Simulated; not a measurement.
## HfVF6: paramagnetic NMR shifts

Wanted: contact shifts and dipolar anisotropies of 19F and 177Hf in paramagnetic HfVF6 at 320 K.

Program: an electronic-structure code. Level of theory: DFT, PBEsol+U, plane-wave PAW, default files (PAW set soft_2), collinear spin, scalar-relativistic. Results are calculated unless marked as measured.

**1. The structure**

The structure is cubic, space group Fm-3m (No. 225). The conventional cell has a = 8.042 Å, b = 8.042 Å, c = 8.042 Å, α = 90.00°, β = 90.00°, γ = 90.00°. Nearest to Hf lie 6 F at 1.98 Å. Nearest to V lie 6 F at 2.04 Å. Nearest to F lie 1 Hf at 1.98 Å and 1 V at 2.04 Å. Farther neighbours and most contacts between anions are not listed.

Structure file:

```cif
data_structure
_symmetry_space_group_name_H-M 'P 1'
_symmetry_Int_Tables_number 1
_cell_length_a 11.3731
_cell_length_b 5.6866
_cell_length_c 5.6866
_cell_angle_alpha 60.000
_cell_angle_beta 60.000
_cell_angle_gamma 60.000
_cell_volume 260.05
loop_
_atom_site_label
_atom_site_type_symbol
_atom_site_fract_x
_atom_site_fract_y
_atom_site_fract_z
_atom_site_occupancy
Hf1 Hf 0.00000 0.00000 0.00000 1
Hf2 Hf 0.50000 0.00000 0.00000 1
V3 V 0.25000 0.50000 0.50000 1
V4 V 0.75000 0.50000 0.50000 1
F5 F 0.37672 0.24656 0.75344 1
F6 F 0.87672 0.24656 0.75344 1
F7 F 0.12328 0.75344 0.24656 1
F8 F 0.62328 0.75344 0.24656 1
F9 F 0.12328 0.75344 0.75344 1
F10 F 0.62328 0.75344 0.75344 1
F11 F 0.37672 0.24656 0.24656 1
F12 F 0.87672 0.24656 0.24656 1
F13 F 0.37672 0.75344 0.24656 1
F14 F 0.87672 0.75344 0.24656 1
F15 F 0.12328 0.24656 0.75344 1
F16 F 0.62328 0.24656 0.75344 1
```

The cell is an entry of the Crystallography Open Database; it need not be the form that is stable at ambient conditions. The run's cell holds 16 atoms, a multiple of the primitive cell, so that one ion can be reversed against another. The atoms were relaxed beforehand at this level of theory at fixed cell, with all moments parallel.

**2. All moments parallel**

With all V moments parallel, the spin density at each nucleus is that of the fully magnetised paramagnet. A Hubbard U holds the open shell closer to the ion than the plain functional does, which changes how much spin reaches the ligands.

input.yaml reads:

```yaml
crystal:
  lattice:
    - [0.0, 8.042, 8.042]
    - [4.021, 0.0, 4.021]
    - [4.021, 4.021, 0.0]
  atoms:
    - { symbol: Hf, position: [0.0, 0.0, 0.0] }
    - { symbol: Hf, position: [0.5, 0.0, 0.0] }
    - { symbol: V, position: [0.25, 0.5, 0.5], spin: 3.0 }
    - { symbol: V, position: [0.75, 0.5, 0.5], spin: 3.0 }
    - { symbol: F, position: [0.3767210096, 0.2465587455, 0.7534404898] }
    - { symbol: F, position: [0.8767210096, 0.2465587455, 0.7534404898] }
    - { symbol: F, position: [0.1232789904, 0.7534412545, 0.2465595102] }
    - { symbol: F, position: [0.6232789904, 0.7534412545, 0.2465595102] }
    - { symbol: F, position: [0.1232789904, 0.7534412545, 0.7534412545] }
    - { symbol: F, position: [0.6232789904, 0.7534412545, 0.7534412545] }
    - { symbol: F, position: [0.3767210096, 0.2465587455, 0.2465587455] }
    - { symbol: F, position: [0.8767210096, 0.2465587455, 0.2465587455] }
    - { symbol: F, position: [0.3767210096, 0.7534404898, 0.2465587455] }
    - { symbol: F, position: [0.8767210096, 0.7534404898, 0.2465587455] }
    - { symbol: F, position: [0.1232789904, 0.2465595102, 0.7534412545] }
    - { symbol: F, position: [0.6232789904, 0.2465595102, 0.7534412545] }
magnetization:
  spin_polarized: true
kpoints:
  mp_grid: { grid: [5, 5, 5] }
scf:
  lower_state_search: "off"
  occupations: { method: fermi_dirac, width: 0.02 }
hamiltonian:
  xc: pbesol
  hubbard: [{ species: V, l: d, u_eff: 3.25 }]
output:
  efg:
    contact_densities: true
    quadrupole_moments_barn: { Hf: 3.365, V: -0.052 }
  forces: false
  write_density: true
  write_potential: true
  elf: true
  volumetric_format: npy
```

Run with:

```bash
$ dft run input.yaml --threads 4 --pin off --max-ram 8192MiB --backend cpu --events-out ev --progress --plain --runs-dir out
```

Numbers of over 12 decimals in the logs are rounded to 6 here.

What it wrote:

```text
[a pick of lines, long numbers rounded; other set-up, energy and force rows are left out]
Functional definition: PBEsol
Crystal: 16 atoms, lattice volume = 260.053 Å³
Basis set: ecut = 420 eV, 5149 PW (Γ)
Symmetry: 24 space group operations
Magnetic group: BNS 225.116 (UNI 1618), of the structure as read, at distance tolerance 6.4e-5 Å
k-points: 19 of 125
Functional: x = pbesol(κ = 0.804, μ = 0.123457), c = pbesol(β = 0.046)
SCF iter   1: F=—  HF=-46622.518453 eV  |F-HF|=—  |Δ(HF+E_count)|=         —  Δρ=1.29e-1 (↑1.29e-1 ↓1.07e-1)  dr2=1.71e2  dr2_m=1.13e0  M=6.000 μB ∫|m|=7.122 μB  β_m=0.30  ethr=3.10e-3  ⟨swp⟩=6.6  Hψ=14692  notcnv=0  defer=44
preconditioner: auto → none  [metal: Δε(μ)=0.043 eV  Ē_g=14.487 eV  σ=0.020 eV  W_gap=0.48  n_scr=60 (ndim 8)  ℏωp=26.3 eV  f_vac=0.253  D(μ)=6.98/eV (n_scr^D=36)  sad-step TF]
SCF iter   2: F=—  HF=-46595.589472 eV  |F-HF|=—  |Δ(HF+E_count)|=    2.69e1  Δρ=4.54e-2 (↑4.54e-2 ↓3.57e-2)  dr2=2.53e1  dr2_m=3.45e-1  M=6.000 μB ∫|m|=6.495 μB  β_m=0.30  ethr=3.10e-3  ⟨swp⟩=3.0  Hψ=8122  notcnv=0  defer=456
preconditioner: auto → Resta (q_TF=auto, 2.521 Å⁻¹)  ε∞=4.0  [insulator: Δε(μ)=1.302 eV  Ē_g=15.214 eV  σ=0.020 eV  W_gap=1.00  n_scr=60 (ndim 8)  ℏωp=26.3 eV  f_vac=0.249  D(μ)=0.00/eV (n_scr^D=0)  ε∞_Penn≈4.0]
SCF iter   3: F=—  HF=-46590.396243 eV  |F-HF|=—  |Δ(HF+E_count)|=    5.19e0  Δρ=2.56e-2 (↑2.56e-2 ↓2.01e-2)  dr2=7.64e0  dr2_m=1.74e-1  M=6.000 μB ∫|m|=6.348 μB  β_m=0.30  ethr=3.10e-3  ⟨swp⟩=2.0  Hψ=7752  notcnv=0  defer=532
SCF iter   4: F=—  HF=-46587.905111 eV  |F-HF|=—  |Δ(HF+E_count)|=    2.49e0  Δρ=1.37e-2 (↑1.37e-2 ↓1.07e-2)  dr2=8.23e-1  dr2_m=1.16e-1  M=6.000 μB ∫|m|=6.252 μB  β_m=0.30  ethr=3.10e-3  ⟨swp⟩=3.9  Hψ=8036  notcnv=0  defer=536
SCF iter   5: F=—  HF=-46588.273217 eV  |F-HF|=—  |Δ(HF+E_count)|=   3.68e-1  Δρ=9.41e-3 (↑9.41e-3 ↓8.13e-3)  dr2=4.45e-1  dr2_m=5.64e-2  M=6.000 μB ∫|m|=6.234 μB  β_m=0.64  ethr=5.08e-4  ⟨swp⟩=3.5  Hψ=5103  notcnv=0  defer=509
SCF iter   6: F=—  HF=-46588.708148 eV  |F-HF|=—  |Δ(HF+E_count)|=   4.35e-1  Δρ=2.30e-3 (↑2.30e-3 ↓1.22e-3)  dr2=3.83e-2  dr2_m=2.00e-3  M=6.000 μB ∫|m|=6.173 μB  β_m=0.61  ethr=2.75e-4  ⟨swp⟩=4.2  Hψ=7953  notcnv=0  defer=443
SCF iter   7: F=—  HF=-46588.720164 eV  |F-HF|=—  |Δ(HF+E_count)|=   1.20e-2  Δρ=7.02e-4 (↑6.43e-4 ↓7.02e-4)  dr2=1.06e-2  dr2_m=1.46e-4  M=6.000 μB ∫|m|=6.166 μB  β_m=0.81  ethr=2.37e-5  ⟨swp⟩=2.5  Hψ=6495  notcnv=0  defer=442
SCF iter   8: F=—  HF=-46588.737654 eV  |F-HF|=—  |Δ(HF+E_count)|=   1.75e-2  Δρ=5.37e-4 (↑5.37e-4 ↓5.27e-4)  dr2=4.08e-3  dr2_m=2.57e-5  M=6.000 μB ∫|m|=6.163 μB  β_m=0.72  ethr=6.55e-6  ⟨swp⟩=2.8  Hψ=6809  notcnv=0  defer=442
SCF iter   9: F=—  HF=-46588.741602 eV  |F-HF|=—  |Δ(HF+E_count)|=   3.95e-3  Δρ=2.15e-4 (↑1.98e-4 ↓2.15e-4)  dr2=5.92e-4  dr2_m=4.72e-6  M=6.000 μB ∫|m|=6.160 μB  β_m=0.75  ethr=2.52e-6  ⟨swp⟩=2.4  Hψ=6476  notcnv=0  defer=442
SCF iter  10: F=—  HF=-46588.742166 eV  |F-HF|=—  |Δ(HF+E_count)|=   5.64e-4  Δρ=1.17e-4 (↑1.17e-4 ↓8.83e-5)  dr2=7.74e-5  dr2_m=2.28e-6  M=6.000 μB ∫|m|=6.160 μB  β_m=0.75  ethr=3.65e-7  ⟨swp⟩=2.0  Hψ=6615  notcnv=0  defer=442
SCF iter  11: F=—  HF=-46588.742597 eV  |F-HF|=—  |Δ(HF+E_count)|=   4.30e-4  Δρ=3.32e-5 (↑3.21e-5 ↓3.32e-5)  dr2=6.74e-6  dr2_m=9.31e-7  M=6.000 μB ∫|m|=6.160 μB  β_m=0.84  ethr=4.78e-8  ⟨swp⟩=2.0  Hψ=6650  notcnv=0  defer=442
SCF iter  12: F=—  HF=-46588.742608 eV  |F-HF|=—  |Δ(HF+E_count)|=   1.12e-5  Δρ=6.55e-6 (↑6.05e-6 ↓6.55e-6)  dr2=4.16e-7  dr2_m=2.67e-8  M=6.000 μB ∫|m|=6.160 μB  β_m=0.92  ethr=4.16e-9  ⟨swp⟩=2.0  Hψ=6412  notcnv=0  defer=442
iter 13 met the thresholds in force, and the SCF goes on: an eigenvalue changes by 0.67 meV, over its tolerance of 0.50 meV (output.eigenvalues, Limitations)
SCF iter  13: F=-46588.742608 eV  HF=-46588.742608 eV  |F-HF|=6.23e-8  |Δ(HF+E_count)|=   6.95e-7  Δρ=1.81e-6 (↑1.81e-6 ↓1.54e-6)  dr2=3.24e-8  dr2_m=7.67e-10  M=6.000 μB ∫|m|=6.161 μB  β_m=0.96  ethr=6.17e-11  ⟨swp⟩=11.1  Hψ=15463  notcnv=0
SCF iter  14: F=-46588.742609 eV  HF=-46588.742609 eV  |F-HF|=2.02e-9  |Δ(HF+E_count)|=   7.91e-8  Δρ=3.01e-7 (↑3.01e-7 ↓2.84e-7)  dr2=5.94e-10  dr2_m=3.23e-11  M=6.000 μB ∫|m|=6.161 μB  ethr=2.00e-11  ⟨swp⟩=1.9  Hψ=11372  notcnv=0
SCF 1 converged in 14 iterations: F = -46588.742609 eV  dr2 = 5.94e-10
SCF converged after 14 iterations
an eigenvalue changed by more than its tolerance at an iteration that met the thresholds in force, so the SCF went on 1 time: the last check found none over its tolerance
Magnetization: 6.0000 μB (84.0000 up, 78.0000 down)
Absolute magnetization: 6.1654 μB (∫|ρ↑−ρ↓|, with the PAW one-centre terms)
Per-site moments (μB) at R_I (Å): [(0.014012, 0.817915), (0.014012, 0.817915), (2.205018, 0.840747), (2.205018, 0.840747), (0.00460629, 0.817915), (0.00460629, 0.817915), (0.00460629, 0.817915), (0.00460629, 0.817915), (0.00460629, 0.817915), (0.00460629, 0.817915), (0.00460629, 0.817915), (0.00460629, 0.817915), (0.00460629, 0.817915), (0.00460629, 0.817915), (0.00460629, 0.817915), (0.00460629, 0.817915)]
Free energy (F): -46588.742609 eV
Fermi energy:    7.042346 eV
--- PAW observables at the nuclei: V_zz in 10²¹ V/m², potentials from the cell's mean, atoms counted from 1 ---
  atom   1  Hf V_zz =    -0.000666   η = 0.0000   by run symmetry: allowed   C_q = -0.0542 MHz
            electrostatic potential = -14168.408472 V   contact ρ = 7519029.169302 e/Å³   contact ρ_s (e/Å³): all electrons -0.946990, valence -0.937734
  atom   2  Hf V_zz =    -0.000666   η = 0.0000   by run symmetry: allowed   C_q = -0.0542 MHz
            electrostatic potential = -14168.408472 V   contact ρ = 7519029.169302 e/Å³   contact ρ_s (e/Å³): all electrons -0.946990, valence -0.937734
  atom   3  V  V_zz =    -0.000283   η = 0.0000   by run symmetry: allowed   C_q = +0.0004 MHz
            electrostatic potential = -2687.273152 V   contact ρ = 65822.825656 e/Å³   contact ρ_s (e/Å³): all electrons -3.009620, valence +1.508327
  atom   4  V  V_zz =    -0.000283   η = 0.0000   by run symmetry: allowed   C_q = +0.0004 MHz
            electrostatic potential = -2687.273152 V   contact ρ = 65822.825656 e/Å³   contact ρ_s (e/Å³): all electrons -3.009620, valence +1.508327
  atom   5  F  V_zz =    +7.101255   η = 0.0001   by run symmetry: allowed
            electrostatic potential = -734.734765 V   contact ρ = 3108.635397 e/Å³   contact ρ_s (e/Å³): all electrons -0.109315, valence -0.108090
  atom   6  F  V_zz =    +7.101255   η = 0.0001   by run symmetry: allowed
            electrostatic potential = -734.734765 V   contact ρ = 3108.635397 e/Å³   contact ρ_s (e/Å³): all electrons -0.109315, valence -0.108090
  atom   7  F  V_zz =    +7.101255   η = 0.0001   by run symmetry: allowed
            electrostatic potential = -734.734765 V   contact ρ = 3108.635397 e/Å³   contact ρ_s (e/Å³): all electrons -0.109315, valence -0.108090
  atom   8  F  V_zz =    +7.101255   η = 0.0001   by run symmetry: allowed
            electrostatic potential = -734.734765 V   contact ρ = 3108.635397 e/Å³   contact ρ_s (e/Å³): all electrons -0.109315, valence -0.108090
  atom   9  F  V_zz =    +7.101255   η = 0.0001   by run symmetry: allowed
            electrostatic potential = -734.734765 V   contact ρ = 3108.635397 e/Å³   contact ρ_s (e/Å³): all electrons -0.109315, valence -0.108090
  atom  10  F  V_zz =    +7.101255   η = 0.0001   by run symmetry: allowed
            electrostatic potential = -734.734765 V   contact ρ = 3108.635397 e/Å³   contact ρ_s (e/Å³): all electrons -0.109315, valence -0.108090
  atom  11  F  V_zz =    +7.101255   η = 0.0001   by run symmetry: allowed
            electrostatic potential = -734.734765 V   contact ρ = 3108.635397 e/Å³   contact ρ_s (e/Å³): all electrons -0.109315, valence -0.108090
  atom  12  F  V_zz =    +7.101255   η = 0.0001   by run symmetry: allowed
            electrostatic potential = -734.734765 V   contact ρ = 3108.635397 e/Å³   contact ρ_s (e/Å³): all electrons -0.109315, valence -0.108090
  atom  13  F  V_zz =    +7.101255   η = 0.0001   by run symmetry: allowed
            electrostatic potential = -734.734765 V   contact ρ = 3108.635397 e/Å³   contact ρ_s (e/Å³): all electrons -0.109315, valence -0.108090
  atom  14  F  V_zz =    +7.101255   η = 0.0001   by run symmetry: allowed
            electrostatic potential = -734.734765 V   contact ρ = 3108.635397 e/Å³   contact ρ_s (e/Å³): all electrons -0.109315, valence -0.108090
  atom  15  F  V_zz =    +7.101255   η = 0.0001   by run symmetry: allowed
            electrostatic potential = -734.734765 V   contact ρ = 3108.635397 e/Å³   contact ρ_s (e/Å³): all electrons -0.109315, valence -0.108090
  atom  16  F  V_zz =    +7.101255   η = 0.0001   by run symmetry: allowed
            electrostatic potential = -734.734765 V   contact ρ = 3108.635397 e/Å³   contact ρ_s (e/Å³): all electrons -0.109315, valence -0.108090
--- Band table (eV; the first three rows and the last of 38) ---
  k-point 0 ↑: bands = ["-57.9866", "-57.9866", "-57.4286", "-57.4286", "-32.0458", "-32.0458", "-32.0458", "-32.0457", "-32.0456", "-32.0456", "-26.5322", "-26.5272", "-26.5272", "-26.5269", "-26.5269", "-26.5269", "-19.1352", "-18.9002", "-18.7853", "-18.7853", "-18.7657", "-18.7657", "-18.3691", "-18.1315", "-18.1315", "-18.1145", "-18.1145", "-18.1145", "-7.2271", "-7.2165", "-7.2165", "-7.2129", "-7.2129", "-7.2 [...]
  k-point 1 ↑: bands = ["-57.9866", "-57.9866", "-57.4286", "-57.4284", "-32.0458", "-32.0458", "-32.0457", "-32.0457", "-32.0457", "-32.0457", "-26.5306", "-26.5287", "-26.5274", "-26.5273", "-26.5270", "-26.5270", "-19.0694", "-18.9264", "-18.8421", "-18.7787", "-18.7787", "-18.7710", "-18.2620", "-18.1870", "-18.1283", "-18.1271", "-18.1202", "-18.1202", "-7.2234", "-7.2179", "-7.2166", "-7.2161", "-7.2141", "-7.2 [...]
  k-point 2 ↑: bands = ["-57.9866", "-57.9866", "-57.4286", "-57.4281", "-32.0459", "-32.0459", "-32.0458", "-32.0457", "-32.0456", "-32.0456", "-26.5317", "-26.5282", "-26.5276", "-26.5274", "-26.5272", "-26.5272", "-19.0094", "-18.9313", "-18.8748", "-18.7792", "-18.7677", "-18.7677", "-18.3361", "-18.1393", "-18.1298", "-18.1298", "-18.1232", "-18.1204", "-7.2258", "-7.2183", "-7.2161", "-7.2161", "-7.2160", "-7.2 [...]
  k-point 18 ↓: bands = ["-57.4128", "-57.4127", "-55.3496", "-55.3496", "-29.4552", "-29.4548", "-29.4547", "-29.4545", "-29.4544", "-29.4542", "-26.5060", "-26.5056", "-26.5033", "-26.5031", "-26.5027", "-26.5027", "-18.9600", "-18.8930", "-18.8770", "-18.7854", "-18.7592", "-18.7478", "-18.2102", "-18.1939", "-18.1091", "-18.1060", "-18.0987", "-18.0964", "-7.2188", "-7.2181", "-7.2140", "-7.2135", "-7.2131", "-7. [...]
Occupation matrices written to <dir>
```

It took 36 s on 4 threads of Arm Neoverse V2, shared host; peak memory 1.6 GiB; 2.3 min of CPU time.

The cell holds 6.00 μB on 2 V, so S = 1.50. The contact field is B = (2μ₀/3) μB ρ_s, 7.769 T for 1 e/Å³, and A_iso = γB/(2πS) sums over all ions. The valence part leaves out the polarisation of the shells that the files keep in the core (H has none; for Li and Na most or all inner electrons count as valence):

| site | atom | atoms in cell | links to V | field (T) | valence part (T) | A_iso (MHz) |
| --- | --- | --- | --- | --- | --- | --- |
| F | 5 | 12 | bonded to 1 V at 2.04 Å | -0.849 | -0.840 | -22.7 |
| Hf | 1 | 2 | 6 V through links of 180° (6) | -7.36 | -7.29 | -8.48 |

Spin density in the ac plane at fractional y = 0.247, with atoms of F within 0.2 Å of it.

Ten even steps from '_' (-2.29 × 1e-2 e/Å³) to '@' (9.97 × 1e-2 e/Å³), each cell a mean:
```
::::..................::::::::::::::..................::::::::::
::::::::....::::::..::::::::::::::::::::....::::::..::::::::::::
::..::::::..::::::....--::..::::::....::::..::::::....--::..::::
::::::::..__::----::....::::::::::::::::..__::----::..__::::::::
....::--..__..--++==::____--::::....::--..__..--++==::____--::::
......::::..::==##%%++::....::........::....::==##%%++::....::..
............::--**@@%%==::..................::--##@@%%==::......
............::--==####++--::::..............::--++####++--::::..
............::::----==----::::..............::::----==----::::..
..............::::::::::::::::................::::::::::::::::..
......................____............................____......
....................::....::........................::::..::....
....................::::::::::......................::--::::::..
......................::::::::........................::::::::..
........................::..::::........................::..::::
::......................::::::::::......................::::::::
```
Columns run along a (11.4 Å), rows up along c (5.7 Å). Atoms in or near the plane, at fractional coordinates: F at (0.38, 0.75), F at (0.88, 0.75), F at (0.38, 0.25), F at (0.88, 0.25), F at (0.12, 0.75), F at (0.62, 0.75).

**3. Spin flips**

Above the ordering point the moments are not free: their couplings set the Weiss constant, which scales every shift. Reversing one ion measures these couplings, and shows at once how much of each shift that ion sends.

Edit input.yaml of step 2 so:

```diff
@@ -8,4 +8,4 @@
     - { symbol: Hf, position: [0.5, 0.0, 0.0] }
-    - { symbol: V, position: [0.25, 0.5, 0.5], spin: 3.0 }
-    - { symbol: V, position: [0.75, 0.5, 0.5], spin: 3.0 }
+    - { symbol: V, position: [0.25, 0.5, 0.5], spin: -2.2 }
+    - { symbol: V, position: [0.75, 0.5, 0.5], spin: 2.2 }
     - { symbol: F, position: [0.3767210096, 0.2465587455, 0.7534404898] }
@@ -37,5 +37 @@
   forces: false
-  write_density: true
-  write_potential: true
-  elf: true
-  volumetric_format: npy
```

What it wrote:

```text
[a pick of lines, long numbers rounded; other set-up, energy and force rows are left out]
[...]
atom   1  Hf V_zz =    +0.007548   η = 0.0000   by run symmetry: allowed   C_q = +0.6141 MHz
[...]
atom   2  Hf V_zz =    +0.007548   η = 0.0000   by run symmetry: allowed   C_q = +0.6141 MHz
[...]
atom   3  V  V_zz =    +0.004111   η = 0.0000   by run symmetry: allowed   C_q = -0.0052 MHz
[...]
atom   4  V  V_zz =    +0.004111   η = 0.0000   by run symmetry: allowed   C_q = -0.0052 MHz
[...]
atom   5  F  V_zz =    +7.098611   η = 0.0001   by run symmetry: allowed
[...]
atom   6  F  V_zz =    +7.098611   η = 0.0001   by run symmetry: allowed
[...]
atom   7  F  V_zz =    +7.098611   η = 0.0001   by run symmetry: allowed
[...]
atom   8  F  V_zz =    +7.098611   η = 0.0001   by run symmetry: allowed
[...]
atom   9  F  V_zz =    +7.098611   η = 0.0001   by run symmetry: allowed
[...]
atom  10  F  V_zz =    +7.098611   η = 0.0001   by run symmetry: allowed
[...]
atom  11  F  V_zz =    +7.098611   η = 0.0001   by run symmetry: allowed
[...]
atom  12  F  V_zz =    +7.098611   η = 0.0001   by run symmetry: allowed
[...]
atom  13  F  V_zz =    +7.098611   η = 0.0001   by run symmetry: allowed
[...]
atom  14  F  V_zz =    +7.098611   η = 0.0001   by run symmetry: allowed
[...]
atom  15  F  V_zz =    +7.098611   η = 0.0001   by run symmetry: allowed
[...]
atom  16  F  V_zz =    +7.098611   η = 0.0001   by run symmetry: allowed
[...]
Occupation matrices written to <dir>
```

Wall time 15 s (4 threads); peak memory 1.4 GiB; 56 s of CPU time.

[end of part 1 of 2]

[Logs are printed without paths, hosts, clocks, repeated set-up lines and the standing remarks that a program may print on its own settings, such as how far it seeks lower states.]

[Hosts, paths, dates, database ids (printed as entryN), source tags and the programs' standing remarks are cut or masked in the printed files.]
